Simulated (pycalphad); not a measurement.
Effect of Ti content in Ta-Ti

CALPHAD calculation (pycalphad, COST 507 light-alloy database (1999)), 1 atm. These are 1990s assessments: newer ones move some temperatures and phases. Amounts are mole fractions of atoms. Kinetics are ignored, which matters at the lower temperatures.

```json
[
 {"alloy": "Ta-20.32Ti (at.%)", "liquidus (°C)": "…", "first solid": "BCC_A2", "solidus (°C)": "…", "phases at 1227 °C": "BCC_A2 1.00"},
 {"alloy": "Ta-60.98Ti (at.%)", "liquidus (°C)": "2115", "first solid": "BCC_A2", "solidus (°C)": "1962", "phases at 1227 °C": "BCC_A2 1.00"},
 {"alloy": "Ta-81.3Ti (at.%)", "liquidus (°C)": "1886", "first solid": "BCC_A2", "solidus (°C)": "1809", "phases at 1227 °C": "BCC_A2 1.00"}
]
```

Question: What belongs in the gaps?

Answer: 
- Ta-20.32Ti (at.%), liquidus (°C): 2692
- Ta-20.32Ti (at.%), solidus (°C): 2466

BCC_A2 is bcc.
